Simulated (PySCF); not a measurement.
Sb(F)(TeH)2 (FH2SbTe2), SMILES [Sb]([TeH])([F])[TeH]. Geometry optimised at PBE-D3(BJ)/def2-SVP. The def2 effective core potentials stand for the cores of Sb, Te; spin–orbit coupling is left out.

Computed equilibrium geometry at PBE-D3(BJ)/def2-SVP (PySCF confirms it by a frequency run) as Cartesian coordinates in Å:
```xyz
6

Sb     0.0323    -0.6083     1.0680
F      0.2656    -2.4568     0.4078
Te     1.9233     0.6907    -0.5296
H      3.1587    -0.1662     0.2315
Te    -2.0024     0.3295    -0.6061
H     -3.0815     0.2542     0.6855
```
Charge 0, spin multiplicity 1.
